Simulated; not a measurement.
DFT, PBE, plane waves, the program's default PAW files: KSn2Br5, supercell, atoms displaced (from the phase in space group 140, mp-23541) (K2Br10Sn4), 16 atoms. Basis and mesh were picked for this test and aren't claimed converged.

cell: 9.47, 9.47, 9.47 Å; 127.3, 127.3, 77.8°
distance to the nearest atom: 2.69 to 3.47 Å
task: single point
k mesh: 2×2×4
hamiltonian.xc: pbe
kind of files: paw
scf.occupations.method: fermi_dirac
scf.occupations.width: 0.05 eV
scf.initial_density.chi_scale: 0.1
output.forces: true
binding of workers (--pin): off
k-point pools (--kpoint-pools): 1
memory maximum (--max-ram): 8GiB
accuracy: medium (default)
basis.precision: auto (default)
basis.xc_grid: 2 (default)
scf.eigensolver.kind: auto (default)
scf.convergence.dr2_threshold: 5.21643e-07 (default)
scf.lower_state_search: light (default)
k-points after symmetry: 12
bands at the start: 88
electrons: 144
plane waves at Γ: 10209
cutoff (eV): 420
FFT grid: 64×64×64
symmetry operations: 1

Settings of this run: scf.mixing.algorithm = anderson, scf.mixing.preconditioner = auto, scf.mixing.ndim = 1, scf.algorithm = auto; 4 threads.

| iteration | dr2 (eV) | Hψ |
|---|---|---|
| 1 | 6.92e0 | 5128 |
| 2 | 1.68e0 | 2264 |
| 3 | 6.20e-1 | 1903 |
| 4 | 2.68e-1 | 985 |
| 5 | 1.24e-1 | 954 |
| 6 | 5.98e-2 | 952 |
| 7 | 2.95e-2 | 952 |
| 8 | 1.47e-2 | 952 |
| 9 | 7.46e-3 | 952 |
| 10 | 3.81e-3 | 959 |
| 11 | 1.96e-3 | 983 |
| 12 | 1.01e-3 | 960 |
| 13 | 5.26e-4 | 953 |
| 14 | 2.75e-4 | 954 |
| 15 | 1.44e-4 | 1056 |
| 16 | 7.57e-5 | 952 |
| 17 | 3.99e-5 | 952 |
| 18 | 2.11e-5 | 952 |
| 19 | 1.12e-5 | 952 |
| 20 | 5.96e-6 | 952 |
| 21 | 3.18e-6 | 952 |
| 22 | 1.70e-6 | 952 |
| 23 | 9.07e-7 | 954 |
| 24 | 4.83e-7 | 2546 |

It converged after 24 SCF iterations (all cycles of the run, searches included).

Task: Which change of one setting makes this cycle converge in far fewer steps?

Result: This is not unique; one that fits is scf.mixing.ndim = not set (9 SCF iterations (all cycles of the run, searches included)) or scf.mixing.ndim = 16 (9 SCF iterations (all cycles of the run, searches included)) or scf.mixing.ndim = 4 (10 SCF iterations (all cycles of the run, searches included)), all else kept. The first change moves the result by: energy under 0.001 meV/atom, forces (largest component) 0.035 meV/Å. Counts are of single runs.

Keys are those of the program.
